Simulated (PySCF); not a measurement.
Gas-phase reaction: 3 SiH3Cl + 3 CH = H3SiSiCl3 + (CH3)3Si

Energies from PySCF, thermal terms from the rigid-rotor harmonic-oscillator model, ideal gas at 1 bar. † marks an energy on the PBE0/def2-TZVP geometry and frequencies; other levels use their own. 6-31G* has spherical d functions here. Open shells (unrestricted): CH (multiplicity 2, electronic degeneracy 4), (CH3)3Si (multiplicity 2); the rest are closed-shell singlets. Spin-orbit splitting is ignored; it lowers the true energy and changes the entropy of CH. B3LYP is the form with VWN-RPA correlation. H3SiSiCl3, (CH3)3Si: computed as isolated molecules; such fragments, hydroxides, amides, oligomers or adducts are transient or little studied in the gas. The harmonic model lacks anharmonicity and excited electronic states, which grow with temperature; levels with a mode under 35 cm⁻¹ are left out. Internal rotation in H3SiSiCl3, (CH3)3Si is treated as a harmonic vibration of one conformer, which makes the entropy rough. Warning, spin contamination: CH (BLYP/def2-TZVP†, PBE/def2-SVP, PBE0/def2-SVP†, PBE0/def2-TZVP, r2SCAN/def2-TZVP†, LDA/def2-TZVP†, ωB97M-V/def2-TZVP†).

| level | ΔE electronic, kJ | ΔH°(298 K), kJ | ΔS°(298 K), J/K | ΔG°(1400 K), kJ |
|---|---|---|---|---|
| B3LYP/6-31G* | -1867 | -1768 | -588 | -951 |
| BLYP/def2-TZVP† | -1805 | -1709 | -587 | -895 |
| PBE/def2-SVP | -2027 | -1933 | -585 | -1124 |
| PBE0/def2-SVP† | -2002 | -1906 | -587 | -1091 |
| PBE0/def2-TZVP | -1962 | -1865 | -587 | -1051 |
| r2SCAN/def2-TZVP† | -1950 | -1853 | -587 | -1039 |
| LDA/def2-TZVP† | -2270 | -2173 | -587 | -1359 |
| ωB97M-V/def2-TZVP† | -1895 | -1799 | -587 | -984 |
ΔH° is lowest at LDA/def2-TZVP† and highest at BLYP/def2-TZVP†. No reference value is set beside these.
